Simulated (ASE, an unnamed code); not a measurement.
One thermal frame of composition Al2Si2O7, cell Al16Si16O56, held well above this temperature first, at a temperature that wasn't checked against the liquidus, so perhaps supercooled [in the CHGNet run: some atoms moved, others hardly; mean temperature 2535 K (target 2620 K); density 2.26 g/cm³, volume +6 % from the start cell's], 2620 K, computed in the unnamed code (plane waves, PAW) at several levels on the same positions and k-sampling (Γ only); no spin polarisation or spin-orbit coupling.

Warnings of the HSE06 run: stress exchange threshold loose, stress scf threshold loose. 

The frame comes from MD with CHGNet (ASE). The base level is PBE (cutoff 420 eV), whose static pressure on this k-sampling is 0.7 GPa. On the run's last frame a denser k-mesh moved the forces by 0.015 eV/Å rms, the static pressure by -0.02 GPa and the free energy by -1 meV/atom, which is about how far such values are converged. That check is the base level's; hybrids converge more slowly with the size of the cell. Differences between levels on one k-sampling err less than the absolute values. Cutoffs of the other levels: 500 eV for r2SCAN, the files' default (420 eV for most) otherwise. Volume per atom 14.86 Å³.

```csv
level,static pressure less the base's (GPa),rms force change from the base (eV/Å),gap at the supercell's Γ (eV),cost
PBE,0,0,0.66,(base)
r2SCAN,(withheld),0.22,(withheld),roughly 5 core-minutes
HSE06,(withheld),0.31,(withheld),around 27 core-minutes (rough)
```

Problem. Some entries are withheld; supply them.

Solution. 
- r2SCAN, static pressure less the base's (GPa): -4.3
- r2SCAN, gap at the supercell's Γ (eV): 0.76
- HSE06, static pressure less the base's (GPa): -4.7
- HSE06, gap at the supercell's Γ (eV): 0.93

The unnamed code is a quantum-chemistry and plane-wave program.
